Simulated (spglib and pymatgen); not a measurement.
```yaml
crystal:
  lattice:
    - [10.02599, 0.00000, 0.00000]
    - [0.00000, 5.82968, 0.00000]
    - [-0.08158, 0.00000, 5.07712]
  atoms:
    - { symbol: Na, position: [0.50000, 0.31226, 0.25000] }
    - { symbol: Na, position: [0.50000, 0.68774, 0.75000] }
    - { symbol: Fe, position: [0.00000, 0.33919, 0.25000] }
    - { symbol: Fe, position: [0.00000, 0.66081, 0.75000] }
    - { symbol: W, position: [0.76444, 0.82373, 0.23953] }
    - { symbol: W, position: [0.23556, 0.17627, 0.76047] }
    - { symbol: W, position: [0.23556, 0.82373, 0.26047] }
    - { symbol: W, position: [0.76444, 0.17627, 0.73953] }
    - { symbol: O, position: [0.87488, 0.87518, 0.92262] }
    - { symbol: O, position: [0.12512, 0.12482, 0.07738] }
    - { symbol: O, position: [0.12512, 0.87518, 0.57738] }
    - { symbol: O, position: [0.87488, 0.12482, 0.42262] }
    - { symbol: O, position: [0.67098, 0.90940, 0.55144] }
    - { symbol: O, position: [0.32902, 0.09060, 0.44856] }
    - { symbol: O, position: [0.32902, 0.90940, 0.94856] }
    - { symbol: O, position: [0.67098, 0.09060, 0.05144] }
    - { symbol: O, position: [0.89247, 0.62488, 0.40850] }
    - { symbol: O, position: [0.10753, 0.37512, 0.59150] }
    - { symbol: O, position: [0.10753, 0.62488, 0.09150] }
    - { symbol: O, position: [0.89247, 0.37512, 0.90850] }
    - { symbol: O, position: [0.64592, 0.37671, 0.62145] }
    - { symbol: O, position: [0.35408, 0.62329, 0.37855] }
    - { symbol: O, position: [0.35408, 0.37671, 0.87855] }
    - { symbol: O, position: [0.64592, 0.62329, 0.12145] }
```

Task: Compute the reciprocal basis b1, b2, b3 (a_i·b_j = 2π δ_ij).

Result: rows in 1/Å:
```
0.6267  0.0000  0.0101
0.0000  1.0778  0.0000
0.0000  0.0000  1.2375
```

Zone volume 0.8359 Å⁻³.

Task: Reduce the Γ-centred 4×6×7 Monkhorst–Pack mesh by symmetry and time reversal: how many points are left?

Result: 60 of 168.

Structure: Materials Project mp-22076, relaxed with DFT. Worked out with spglib and pymatgen to 0.01 Å.
